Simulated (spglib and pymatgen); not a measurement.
```cif
data_As8Ge4Mg4
_chemical_formula_sum 'Mg4 Ge4 As8'
_space_group_name_H-M_alt 'I-42d'
_space_group_IT_number 122
_space_group_name_Hall 'I -4 2bw'
_cell_length_a 5.95900
_cell_length_b 5.95900
_cell_length_c 11.10646
_cell_angle_alpha 90.000
_cell_angle_beta 90.000
_cell_angle_gamma 90.000
loop_
_atom_site_label
_atom_site_type_symbol
_atom_site_symmetry_multiplicity
_atom_site_Wyckoff_symbol
_atom_site_fract_x
_atom_site_fract_y
_atom_site_fract_z
_atom_site_occupancy
Mg1 Mg 4 a 0.00000 0.00000 0.00000 1
Ge1 Ge 4 b 0.00000 0.00000 0.50000 1
As1 As 8 d 0.25000 0.22510 0.37500 1
```

Problem. Decompose the zone-centre vibrations into irreducible representations and say which are IR or Raman active.

Solution. Point group -42m, 8 atoms in the primitive cell, 24 modes. Γ = A1 + 2A2 + 3B1 + 4B2 + 7E. Acoustic: B2 + E. IR active: 3B2 + 6E. Raman active: A1 + 3B1 + 3B2 + 6E. Silent: 2A2. (Labels as in phonopy's character tables, standard setting.)

Coordinates from mp-1016200 of the Materials Project (computed, not measured). By spglib and pymatgen, symprec 0.01 Å.
